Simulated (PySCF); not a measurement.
Gas-phase reaction: (CH3)2SiH2 + 2 (CH3)2Si ⇌ C3H5 (allyl) + 3 CH3SiH2

Method: PySCF energies plus ideal-gas RRHO corrections (1 bar). S°(298 K) at PBE0/def2-TZVP differs from the NASA 1993 table for C3H5 (allyl) (-17 J/mol/K); whether the harmonic model or the table's entry is off was not settled. † marks an energy on the PBE0/def2-TZVP geometry and frequencies; other levels use their own. CCSD(T) freezes the core. 6-31G* has spherical d functions here. Open shells (unrestricted): C3H5 (allyl) (multiplicity 2), CH3SiH2 (multiplicity 2); the rest are closed-shell singlets. B3LYP is the form with VWN-RPA correlation. No R ln 2 is added for the mirror-image form of (CH3)2Si. (CH3)2Si, CH3SiH2: computed as isolated molecules; such fragments, hydroxides, amides, oligomers or adducts are transient or little studied in the gas. CCSD(T) isn't extrapolated to the basis-set limit; its ΔH°(298 K) is 345.4 kJ in def2-SVP and 382.9 kJ in def2-TZVPP. The harmonic model lacks anharmonicity and excited electronic states, which grow with temperature; levels with a mode under 35 cm⁻¹ are left out. Internal rotation in (CH3)2SiH2, (CH3)2Si, CH3SiH2 is treated as a harmonic vibration of one conformer, which makes the entropy rough. Warning, spin contamination: C3H5 (allyl) (CCSD(T)/def2-SVP†).

ΔH° and ΔS° at 298 K: B3LYP/6-31G* 340 kJ, 165 J/K; BLYP/def2-TZVP† 329 kJ, 170 J/K; CCSD(T)/def2-SVP† 345 kJ, 170 J/K.

With the heat capacities included, give log10 K (1 bar) at 800, 1000, 1200, 1400, 1600 K from B3LYP/6-31G*, BLYP/def2-TZVP†, CCSD(T)/def2-SVP†.


```json
[
 {"T (K)": "800", "B3LYP/6-31G*": "-13.7", "BLYP/def2-TZVP†": "-12.7", "CCSD(T)/def2-SVP†": "-13.8"},
 {"T (K)": "1000", "B3LYP/6-31G*": "-9.3", "BLYP/def2-TZVP†": "-8.5", "CCSD(T)/def2-SVP†": "-9.3"},
 {"T (K)": "1200", "B3LYP/6-31G*": "-6.3", "BLYP/def2-TZVP†": "-5.6", "CCSD(T)/def2-SVP†": "-6.4"},
 {"T (K)": "1400", "B3LYP/6-31G*": "-4.3", "BLYP/def2-TZVP†": "-3.6", "CCSD(T)/def2-SVP†": "-4.3"},
 {"T (K)": "1600", "B3LYP/6-31G*": "-2.7", "BLYP/def2-TZVP†": "-2.1", "CCSD(T)/def2-SVP†": "-2.7"}
]
```
